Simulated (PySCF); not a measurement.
HMoO, SMILES [OH][Mo] (connectivity only; charge and spin as stated), neutral, multiplicity 6. Geometry optimised at PBE-D3(BJ)/def2-TZVPD. The multiplicity is an assumed one; other spin states were not compared. The def2 effective core potentials stand for the cores of Mo; spin–orbit coupling is left out.

All values below come from PySCF 2.14.0 with PBE-D3(BJ)/def2-TZVPD.

Harmonic wavenumbers (cm⁻¹): 625, 693, 3658. Rotational constants (GHz): 723.2, 9.130, 9.016; symmetry number 1.

Q: Work out the zero-point energy and the ideal-gas rigid-rotor harmonic-oscillator thermochemistry at 298.15 K and 1 atm.

A: ZPE = ½ Σ hcν = ½ × 4977 cm⁻¹ = 7.11 kcal/mol. H − E(el) = 9.65 kcal/mol. Entropy in cal/(mol K): translation 40.08, rotation 19.23, vibration 0.72, spin 3.56, total 63.59. G − E(el) = -9.31 kcal/mol. Cp = 9.77 cal/(mol K).
